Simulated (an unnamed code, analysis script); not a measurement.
# VAu4: E(q) by the generalised Bloch theorem, part 2 of 2

Aim: the energy of VAu4 as its moments wind into spirals of wavevector q.

unnamed code; PBE, PAW set soft_1.

So far. Step 2 (The collinear state): The run ends ferromagnetic, with a net moment of 1.92 μB a cell. With one V atom carrying the moment, parallel order of its images is forced by the cell, not found. Step 3 (The same state on a denser mesh): The run ends ferromagnetic, with a net moment of 1.94 μB a cell, against 1.92 μB on the first mesh.

## 4. q = (0, 0, 0)

Level of this step: unnamed-code DFT, spin spiral by the generalised Bloch theorem, no spin-orbit coupling; PBE, PAW set soft_1; PAW set soft_1 (unnamed code).

The reference is the same input at q = 0, so that basis and exchange-correlation form match those at other q. Every q is chosen so that q/2 is a mesh vector: every spiral then samples the k-points of q = 0, and much mesh noise cancels.

input.yaml

```yaml
crystal:
  lattice:
    - [-3.2455251747, 3.2455251747, 2.01502802]
    - [3.2455251747, -3.2455251747, 2.01502802]
    - [3.2455251747, 3.2455251747, -2.01502802]
  atoms:
    - { symbol: V, position: [0.0, 0.0, 0.0], spin: 1.84, spin_axis: [1.0, 0.0, 0.0] }
    - { symbol: Au, position: [0.60341642, 0.20474355, 0.80815997] }
    - { symbol: Au, position: [0.39658358, 0.79525645, 0.19184003] }
    - { symbol: Au, position: [0.20474355, 0.39658358, 0.60132713] }
    - { symbol: Au, position: [0.79525645, 0.60341642, 0.39867287] }
kpoints:
  mp_grid: { grid: [12, 12, 12] }
hamiltonian:
  xc: pbe
  pseudopotentials: { kind: paw, paw: { folder: soft_1 } }
scf:
  occupations: { method: fermi_dirac, width: 0.05 }
  max_iter: 120
  convergence: { dr2_threshold: 1.0e-08 }
  lower_state_search: "off"
basis:
  ecutwfc: 420.0
magnetization:
  noncollinear: true
  spin_spiral: { q: [0.0, 0.0, 0.0] }
checkpoint:
  read: start
```

Run with:

```console
dft run input.yaml --threads 2 --pin off --max-ram 5632MiB --backend cpu --events-out ev --progress --plain --runs-dir out
```

Numbers of over 12 decimals in the logs are rounded to 6 here.

The log of the run:

```text
Warning: checkpoint.read: spin treatment differs: saved collinear, current noncollinear; the saved charge density seeds this run and the saved magnetisation is carried along the axis that this deck's starting moments share; the saved density holds an absolute magnetisation of 2.2e0 μB; saved orbitals and DFT+U occupations are not carried; the saved PAW projector densities are carried along that axis
Warning: checkpoint.read: magnetization.spin_spiral differs: saved none, current q = [0, 0, 0]; the saved state is no spin spiral's: the SCF starts from none of its orbitals and from its density, each atom's moment turned about z as a whole to its place on this deck's spiral. A spiral's own state at q: [0, 0, 0] serves better
[...]
Crystal: 5 atoms, lattice volume = 84.901 Å³
Basis set: ecut = 420 eV, 1671 PW (Γ)
Bands: 108, of which v1, the nominal top of the filled ones, is band 89 counted from 1 (88 counted from 0)
Symmetry: 8 space group operations
k-points: 242 of 1728
Spin spiral: q = (0, 0, 0) of the reciprocal vectors; moments are told in the frame that turns with it, a site's in that at the site
[...]
SCF iter   1: F=—  HF=-55517.302586 eV  |F-HF|=—  |Δ(HF+E_count)|=         —  Δρ=9.02e-4  dr2=1.57e-4  dr2_m=1.58e-4  ethr=1.30e-7  |M|=1.92e0 ∫|m|=2.17e0 μB  |m|>n=0.0e0 m-floor=0.0e0 τ_xc=7.8e-16 mc-row=0.0e0  β_m=0.30  ⟨swp⟩=3.0  Hψ=145074  notcnv=0
[...]
spin=Noncollinear: Kerker preconditioning applied to the charge; magnetization (m_x, m_y, m_z) channels mix plain (no charge-response kernel on spin).
SCF iter   2: F=—  HF=-55517.302590 eV  |F-HF|=—  |Δ(HF+E_count)|=   3.31e-6  Δρ=5.61e-4  dr2=4.45e-6  dr2_m=6.12e-5  ethr=1.30e-7  |M|=1.92e0 ∫|m|=2.17e0 μB  |m|>n=0.0e0 m-floor=0.0e0 τ_xc=5.7e-9 mc-row=0.0e0  β_m=0.44  ⟨swp⟩=2.0  Hψ=27388  notcnv=0
[...]
SCF iter   7: F=-55517.302724 eV  HF=-55517.302724 eV  |F-HF|=1.89e-10  |Δ(HF+E_count)|=   5.10e-8  Δρ=4.31e-6  dr2=7.35e-9  dr2_m=3.18e-9  ethr=1.12e-11  |M|=1.91e0 ∫|m|=2.16e0 μB  |m|>n=0.0e0 m-floor=0.0e0 τ_xc=2.0e-9 mc-row=0.0e0  ⟨swp⟩=1.0  Hψ=72997  notcnv=0
SCF 1 converged in 7 iterations: F = -55517.302724 eV  dr2 = 7.35e-9
[...]
SCF converged after 7 iterations
Magnetization: |M| = 1.9065 μB,  M = (+1.9065, -0.0000, +0.0000) μB
Absolute magnetization: 2.1696 μB (∫|m|, with the PAW one-centre terms)
  site 0: m = (+1.8224, -0.0000, +0.0000) μB, |m| = 1.8224 μB  (R = 1.18 Å)
  site 1: m = (-0.0037, +0.0000, +0.0000) μB, |m| = 0.0037 μB  (R = 1.17 Å)
  site 2: m = (-0.0037, +0.0000, +0.0000) μB, |m| = 0.0037 μB  (R = 1.17 Å)
  site 3: m = (-0.0037, +0.0000, +0.0000) μB, |m| = 0.0037 μB  (R = 1.17 Å)
  site 4: m = (-0.0037, +0.0000, +0.0000) μB, |m| = 0.0037 μB  (R = 1.17 Å)
Free energy (F): -55517.302724 eV
[...]
Internal energy: -55517.268147 eV  (E = F + TS)
E sigma→0 (E₀):  -55517.285435 eV
Entropy (-TS):   -0.034577 eV (-6.915 meV/atom)
Fermi energy:    19.366067 eV
[...]
```

It took 6.6 min on 2 threads of Arm Neoverse V1, shared host; peak memory 3 GiB.

The largest moment is 1.82 μB, against 1.84 μB in the collinear run.

## 5. q = (-0.5, 0.5, 0)

Only q changes. The cell stays that of the crystal, since the generalised Bloch theorem carries the rotation from cell to cell.

input.yaml, as its differences from that of step 4:

```diff
@@ -25,3 +25,3 @@
   noncollinear: true
-  spin_spiral: { q: [0.0, 0.0, 0.0] }
+  spin_spiral: { q: [-0.5, 0.5, 0.0] }
 checkpoint:
```

The log of the run:

```text
[...]
Crystal: 5 atoms, lattice volume = 84.901 Å³
Basis set: ecut = 420 eV, 1671 PW (Γ)
Bands: 108, of which v1, the nominal top of the filled ones, is band 89 counted from 1 (88 counted from 0)
Symmetry: 2 space group operations
k-points: 476 of 1728
[...]
SCF iter  12: F=-55517.351974 eV  HF=-55517.351974 eV  |F-HF|=4.21e-9  |Δ(HF+E_count)|=  4.66e-10  Δρ=2.02e-6  dr2=4.39e-9  dr2_m=5.50e-10  ethr=1.12e-11  |M|=2.18e0 ∫|m|=2.50e0 μB  |m|>n=0.0e0 m-floor=0.0e0 τ_xc=4.8e-3 mc-row=0.0e0  ⟨swp⟩=2.8  Hψ=92949  notcnv=0
SCF 1 converged in 12 iterations: F = -55517.351974 eV  dr2 = 4.39e-9
[...]
SCF converged after 12 iterations
Magnetization: |M| = 2.1779 μB,  M = (+2.1779, +0.0000, +0.0000) μB
Absolute magnetization: 2.5187 μB (∫|m|, with the PAW one-centre terms)
  site 0: m = (+2.0845, +0.0000, +0.0000) μB, |m| = 2.0845 μB  (R = 1.18 Å)
  site 1: m = (+0.0002, +0.0005, +0.0000) μB, |m| = 0.0006 μB  (R = 1.17 Å)
  site 2: m = (+0.0002, -0.0005, +0.0000) μB, |m| = 0.0006 μB  (R = 1.17 Å)
  site 3: m = (+0.0170, -0.0117, +0.0000) μB, |m| = 0.0206 μB  (R = 1.17 Å)
  site 4: m = (+0.0170, +0.0117, +0.0000) μB, |m| = 0.0206 μB  (R = 1.17 Å)
Free energy (F): -55517.351974 eV
[...]
Internal energy: -55517.314744 eV  (E = F + TS)
E sigma→0 (E₀):  -55517.333359 eV
Entropy (-TS):   -0.037231 eV (-7.446 meV/atom)
Fermi energy:    19.409296 eV
[...]
```

Wall time 18 min (2 threads); peak memory 5.1 GiB; 37 min of CPU time.

The energy of the cell lies 49.3 meV below that at q = 0, and the largest moment is 2.08 μB against 1.82 μB.

## 6. q = (-0.5, 0.5, 0.333)

input.yaml, as its differences from that of step 5:

```diff
@@ -25,3 +25,3 @@
   noncollinear: true
-  spin_spiral: { q: [-0.5, 0.5, 0.0] }
+  spin_spiral: { q: [-0.5, 0.5, 0.33333333] }
 checkpoint:
```

The log of the run:

```text
[...]
Crystal: 5 atoms, lattice volume = 84.901 Å³
Basis set: ecut = 420 eV, 1671 PW (Γ)
Bands: 108, of which v1, the nominal top of the filled ones, is band 89 counted from 1 (88 counted from 0)
Symmetry: 2 space group operations
k-points: 476 of 1728
[...]
site 2: m = (-0.0090, -0.0140, +0.0000) μB, |m| = 0.0166 μB  (R = 1.17 Å)
  site 3: m = (+0.0206, +0.0036, +0.0000) μB, |m| = 0.0209 μB  (R = 1.17 Å)
  site 4: m = (+0.0206, -0.0036, +0.0000) μB, |m| = 0.0209 μB  (R = 1.17 Å)
Free energy (F): -55517.371253 eV
[...]
Internal energy: -55517.333698 eV  (E = F + TS)
E sigma→0 (E₀):  -55517.352476 eV
Entropy (-TS):   -0.037555 eV (-7.511 meV/atom)
Fermi energy:    19.409914 eV
[...]
[key lines of the parts left out:]
SCF converged after 11 iterations
Magnetization: |M| = 2.1663 μB,  M = (+2.1663, +0.0000, +0.0000) μB
```

Elapsed: 19 min, on 2 threads; peak memory 5.1 GiB; 37 min of CPU time.

The energy of the cell lies 68.5 meV below that at q = 0, and the largest moment is 2.13 μB against 1.82 μB.

## 7. q = (-0.333, 0.333, 0)

input.yaml, as its differences from that of step 6:

```diff
@@ -25,3 +25,3 @@
   noncollinear: true
-  spin_spiral: { q: [-0.5, 0.5, 0.33333333] }
+  spin_spiral: { q: [-0.33333333, 0.33333333, 0.0] }
 checkpoint:
```

The log of the run:

```text
[...]
Crystal: 5 atoms, lattice volume = 84.901 Å³
Basis set: ecut = 420 eV, 1671 PW (Γ)
Bands: 108, of which v1, the nominal top of the filled ones, is band 89 counted from 1 (88 counted from 0)
Symmetry: 2 space group operations
k-points: 476 of 1728
[...]
site 2: m = (+0.0020, +0.0008, +0.0000) μB, |m| = 0.0022 μB  (R = 1.17 Å)
  site 3: m = (+0.0143, -0.0075, +0.0000) μB, |m| = 0.0161 μB  (R = 1.17 Å)
  site 4: m = (+0.0143, +0.0075, +0.0000) μB, |m| = 0.0161 μB  (R = 1.17 Å)
Free energy (F): -55517.339161 eV
[...]
Internal energy: -55517.301895 eV  (E = F + TS)
E sigma→0 (E₀):  -55517.320528 eV
Entropy (-TS):   -0.037266 eV (-7.453 meV/atom)
Fermi energy:    19.399924 eV
[...]
[key lines of the parts left out:]
SCF converged after 11 iterations
Magnetization: |M| = 2.1873 μB,  M = (+2.1873, +0.0000, +0.0000) μB
```

Wall time 18 min (2 threads); peak memory 5 GiB.

The energy of the cell lies 36.4 meV below that at q = 0, and the largest moment is 2.05 μB against 1.82 μB.

## 8. q = (-0.167, 0.167, 0.167)

input.yaml, as its differences from that of step 7:

```diff
@@ -25,3 +25,3 @@
   noncollinear: true
-  spin_spiral: { q: [-0.33333333, 0.33333333, 0.0] }
+  spin_spiral: { q: [-0.16666667, 0.16666667, 0.16666667] }
 checkpoint:
```

The log of the run:

```text
[...]
Crystal: 5 atoms, lattice volume = 84.901 Å³
Basis set: ecut = 420 eV, 1671 PW (Γ)
Bands: 108, of which v1, the nominal top of the filled ones, is band 89 counted from 1 (88 counted from 0)
Symmetry: 2 space group operations
k-points: 476 of 1728
[...]
site 2: m = (+0.0026, -0.0031, +0.0000) μB, |m| = 0.0041 μB  (R = 1.17 Å)
  site 3: m = (+0.0058, -0.0022, +0.0000) μB, |m| = 0.0062 μB  (R = 1.17 Å)
  site 4: m = (+0.0058, +0.0022, +0.0000) μB, |m| = 0.0062 μB  (R = 1.17 Å)
Free energy (F): -55517.323184 eV
[...]
Internal energy: -55517.286766 eV  (E = F + TS)
E sigma→0 (E₀):  -55517.304975 eV
Entropy (-TS):   -0.036418 eV (-7.284 meV/atom)
Fermi energy:    19.386277 eV
[...]
[key lines of the parts left out:]
SCF converged after 9 iterations
Magnetization: |M| = 2.1002 μB,  M = (+2.1002, +0.0000, +0.0000) μB
```

The job ended after 15 min (2 threads; peak memory 5 GiB).

The energy of the cell lies 20.5 meV below that at q = 0, and the largest moment is 1.97 μB against 1.82 μB.

4 more runs differ from these in the same keys alone and are tabled below.

## 9. The spirals together

| q (reciprocal lattice) | path length (1/Å) | E(q) − E(0) (meV a magnetic atom) | \|m\| V no. 1 (μB) |
| --- | --- | --- | --- |
| (0, 0, 0) | 0.000 | 0.00 | 1.82 |
| (-0.333, 0.333, 0) | 0.456 | -36.44 | 2.05 |
| (-0.5, 0.5, 0) | 0.684 | -49.25 | 2.08 |
| (-0.5, 0.5, 0.333) | 1.141 | -68.53 | 2.13 |
| (-0.5, 0.5, 0.5) | 1.369 | -81.99 | 2.15 |
| (-0.333, 0.333, 0.333) | 1.692 | -57.13 | 2.10 |
| (-0.167, 0.167, 0.167) | 2.014 | -20.46 | 1.97 |
| (0, 0, 0) | 2.337 | 0.00 | 1.82 |
| (-0.167, -0.167, 0.167) | 2.857 | -41.01 | 2.10 |
| (-0.333, -0.333, 0.333) | 3.376 | -50.07 | 2.12 |

## 10. Summary of results

| Quantity | Value |
| --- | --- |
| lowest point of the path | q = (-0.5, 0.5, 0.5), -82.0 meV a magnetic atom from q = 0 |
| highest point | 0 meV a magnetic atom |

The state at q = (-0.5, 0.5, 0.5) lies 82.0 meV a magnetic atom below the ferromagnetic start, so that start is not the lowest state; a flat spiral with q made of halves, on one magnetic atom a cell, is a collinear order of a doubled cell. The moments change by at most 19 % from their size at q = 0, a modest change. No spin model is given, since a fit of a few shells misses single points by over 4 % of their range. The 9 spiral runs took 2.2 h of wall time, added up. Energies are free energies at a smearing of 0.05 eV, and with partly filled levels differences shift, at times strongly, as the smearing goes to zero. In doubt: the program's search for lower states was switched off, so a lower magnetic state than those reached may exist.

[Logs and program files are shortened in this print: banners, set-up blocks, solver, clock and traceback lines can be left out without a mark of their own.]

[Logs are printed without paths, hosts, clocks, repeated set-up lines and the standing remarks that a program may print on its own settings, such as how far it seeks lower states.]

[Hosts, paths, dates, database ids (printed as entryN), source tags and the programs' standing remarks are cut or masked in the printed files.]
